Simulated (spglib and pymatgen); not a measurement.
**SrIn2 in P6₃/mmc**

Space group P6₃/mmc (No. 194); a = b = 5.044 Å, c = 8.115 Å, α = β = 90.00°, γ = 120.00°

| atom | site | symmetry | x | y | z |
|---|---|---|---|---|---|
| Sr | 2b | -6m2 | 0.0000 | 0.0000 | 0.2500 |
| In | 4f | 3m. | 0.6667 | 0.3333 | 0.0465 |

In the conventional cell, repeated periodically, the Sr atom at (0.0000, 0.0000, 0.2500) of the first cell is removed; no atom relaxes.

Question: What space group results, and how do the sites split?

Answer: Hexagonal, point group -6m2 (order 12, from 24), Pearson symbol hP5. Geometry alone; nothing is said of energy. Sites in one of the equivalent settings:

Space group P-6m2 (No. 187); a = 5.0445 Å, b = 5.0445 Å, c = 8.1153 Å, α = 90.00°, β = 90.00°, γ = 120.00°

```tsv
atom	site	symmetry	x	y	z
Sr	1b	-6m2	0.0000	0.0000	0.5000
In	2h	3m.	0.3333	0.6667	0.2965
In	2i	3m.	0.6667	0.3333	0.2035
```

Structure: Materials Project mp-20074, relaxed with DFT. (spglib and pymatgen; tolerance 0.01 Å.)
